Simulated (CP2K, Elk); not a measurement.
An Elk input for a self-consistent single point of AlAu₂ (P1, 3 atoms in the cell) (DFT, LDA (PW92), all-electron FP-LAPW, Elk's shipped species files, LAPW+lo basis):

```
tasks
  0

xctype
  3

rgkmax
  7.5

gmaxvr
  16.0

nxoapwlo
  1

rmtscf
  0.87

stype
  0

swidth
  0.00367493

scale
  1.889726125

avec
   -1.6715150000    1.6715150000    4.3990750000
    1.6715150000   -1.6715150000    4.3990750000
    1.6715150000    1.6715150000   -4.3990750000

atoms
  2   : nspecies
  'Al.in'   : spfname
  1   : natoms; atposl, bfcmt below
  0.0133090000  0.0068150000  0.0148230000    0.0 0.0 0.0
  'Au.in'   : spfname
  2   : natoms; atposl, bfcmt below
  0.6612340000  0.6753920000  0.0252340000    0.0 0.0 0.0
  0.3254560000  0.3177930000  -0.0400580000    0.0 0.0 0.0

ngridk
  6 6 8
```

Question: Translate this input to CP2K.

Answer: One input that does it (others would too):

```
&GLOBAL
  PROJECT bulk
  RUN_TYPE ENERGY_FORCE
  PRINT_LEVEL MEDIUM
&END GLOBAL
&FORCE_EVAL
  METHOD Quickstep
  STRESS_TENSOR ANALYTICAL
  &DFT
    BASIS_SET_FILE_NAME BASIS_MOLOPT
    POTENTIAL_FILE_NAME GTH_POTENTIALS
    &QS
      METHOD GPW
      EPS_DEFAULT 1E-10
    &END QS
    &MGRID
      CUTOFF 500
      REL_CUTOFF 60
      NGRIDS 5
    &END MGRID
    &SCF
      SCF_GUESS ATOMIC
      EPS_SCF 1E-6
      MAX_SCF 100
      ADDED_MOS 5
      &DIAGONALIZATION
        ALGORITHM STANDARD
      &END DIAGONALIZATION
      &MIXING
        METHOD BROYDEN_MIXING
        ALPHA 0.2
        NBUFFER 12
        BETA 1
      &END MIXING
      &SMEAR ON
        METHOD GAUSSIAN
        SIGMA [eV] 0.1
      &END SMEAR
    &END SCF
    &KPOINTS
      SCHEME MONKHORST-PACK 6 6 8
      GAMMA_CENTERED T
    &END KPOINTS
    &XC
      &XC_FUNCTIONAL PADE
      &END XC_FUNCTIONAL
    &END XC
    &PRINT
      &MO
        EIGENVALUES T
        OCCUPATION_NUMBERS T
        NDIGITS 8
        FILENAME mo
        &EACH
          QS_SCF 0
        &END EACH
        ADD_LAST NUMERIC
      &END MO
      &MULLIKEN ON
      &END MULLIKEN
    &END PRINT
  &END DFT
  &SUBSYS
    &CELL
      A 4.99397500 0.00000000 0.00000000
      B 2.75610800 4.16457100 0.00000000
      C -3.87504200 -2.08228600 2.36387900
      PERIODIC XYZ
    &END CELL
    &COORD
      Al       0.02780794    -0.00248417     0.03503978
      Au       5.06585655     2.76017353     0.05965012
      Au       2.65641739     1.40688372    -0.09469226
    &END COORD
    &KIND Al
      BASIS_SET DZVP-MOLOPT-SR-GTH-q3
      POTENTIAL GTH-PADE-q3
    &END KIND
    &KIND Au
      BASIS_SET DZVP-MOLOPT-SR-GTH-q11
      POTENTIAL GTH-PADE-q11
    &END KIND
  &END SUBSYS
  &PRINT
    &FORCES ON
    &END FORCES
    &STRESS_TENSOR ON
    &END STRESS_TENSOR
  &END PRINT
&END FORCE_EVAL
```

Basis, cutoffs, solver keys and any potentials are the target program's own. This input uses DFT LDA (Pade form), GPW, DZVP-MOLOPT-SR-GTH basis, GTH-PADE potentials (GTH_POTENTIALS). LDA parametrisations can differ slightly between programs.

The starting cell comes from a database of computed structures (which also holds hypothetical and non-ambient phases and stackings), without a prior relaxation at this level. Its atoms were displaced at random from the sites of space group no. 139.
